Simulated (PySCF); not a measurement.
Gas-phase reaction: 2 BCl3.NH3 = BCl3 + BH3 + 2 N + 3 HCl

Energies from PySCF, thermal terms from the rigid-rotor harmonic-oscillator model, ideal gas at 1 bar. † marks an energy on the PBE0/def2-TZVP geometry and frequencies; other levels use their own. 6-31G* has spherical d functions here. Open shells (unrestricted): N (multiplicity 4); the rest are closed-shell singlets. B3LYP is the form with VWN-RPA correlation. Adducts (BCl3.NH3) have no counterpoise correction, and HF, PBE, BLYP, B3LYP and PBE0 lack dispersion. BCl3.NH3: computed as isolated molecules; such fragments, hydroxides, amides, oligomers or adducts are transient or little studied in the gas. The harmonic model lacks anharmonicity and excited electronic states, which grow with temperature; levels with a mode under 35 cm⁻¹ are left out. Internal rotation in BCl3.NH3 is treated as a harmonic vibration of one conformer, which makes the entropy rough.

```
level              ΔE electronic, kJ  ΔH°(298 K), kJ  ΔS°(298 K), J/K  ΔG°(2000 K), kJ
-----------------  -----------------  --------------  ---------------  ---------------
B3LYP/6-31G*                    1514            1425              684               58
HF/def2-TZVP†                    930             841              683             -524
M06-2X/def2-TZVP†               1570            1481              683              116
PBE/def2-SVP                    1687            1604              674              262
PBE0/def2-QZVP†                 1575            1486              683              120
PBE0/def2-TZVP                  1575            1486              683              120
LDA/def2-TZVP†                  1923            1834              683              468
```
ΔH° is lowest at HF/def2-TZVP† and highest at LDA/def2-TZVP†. No reference value is set beside these.
